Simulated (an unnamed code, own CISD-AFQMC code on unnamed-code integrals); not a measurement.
BF, SMILES `[B]F` (excited triplet) (charge 0, multiplicity 3). This triplet is an excited state, 3.62 eV above the relaxed singlet at the level composite: frozen-core CCSD(T) with HF/cc-pV5Z and the correlation energy extrapolated as X^-3 from cc-pVQZ and cc-pV5Z, plus CCSDT(Q) minus CCSD(T) in cc-pVTZ // B3LYP-D3(BJ)/def2-TZVP (unnamed code).

Cartesian coordinates (Å):
SMILES: [B]F
```xyz
2

B      0.6573     0.0000     0.0000
F     -0.6573     0.0000     0.0000
```
Charge 0, spin multiplicity 3.

Frozen-core energies in cc-pVDZ from the unnamed code at a geometry from B3LYP-D3(BJ)/def2-TZVP; the HF reference has <S^2> = 2.00 and the T1 diagnostic is 0.019.

```json
[
 {"level": "HF", "energy (Ha)": "-124.01391"},
 {"level": "MP2", "energy (Ha)": "-124.23646"},
 {"level": "CCSD", "energy (Ha)": "-124.24278"},
 {"level": "CCSD(T)", "energy (Ha)": "-124.24725"}
]
```

Question: Estimate the energies of CCSDT, CCSDT(Q), phaseless AFQMC, CISD trial (own CISD-AFQMC code on the unnamed code integrals; ±0.29 mHa) and CCSDTQ, and give each level's difference from CCSDTQ.

Answer: 
| level | energy (Ha) | difference from CCSDTQ (mHa) |
|---|---|---|
| MP2 | -124.23646 | 11.60 |
| CCSD | -124.24278 | 5.29 |
| CCSD(T) | -124.24725 | 0.82 |
| CCSDT | -124.24769 | 0.38 |
| CCSDT(Q) | -124.24813 | -0.06 |
| phaseless AFQMC, CISD trial (own CISD-AFQMC code on the unnamed code integrals; ±0.29 mHa) | -124.24750 | 0.56 |
| CCSDTQ | -124.24807 | 0.00 |
